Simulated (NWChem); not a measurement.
```tsv
	SMILES	formula	geometry optimised at
A	[BH]	BH, singlet	B3LYP/6-31G* (spherical d)
B	[PH3]->[Ag][I]	AgPH3I	PBE-D3(BJ)/def2-SVP
C	C#CB(F)Cl	C2HBClF	B3LYP/6-31G* (spherical d)
D	[Br][Cd][OH]	CdHOBr	PBE0/def2-SVP
```

**Question.** Rank by static isotropic polarisability, lowest first, as NWChem gives it at PBE0/def2-SVPD; def2 core potentials past Kr. Flexible species stand in one conformer each, which need not be the lowest.

**Answer.** A (22.3 bohr³), C (50.0 bohr³), D (56.1 bohr³), B (99.3 bohr³)
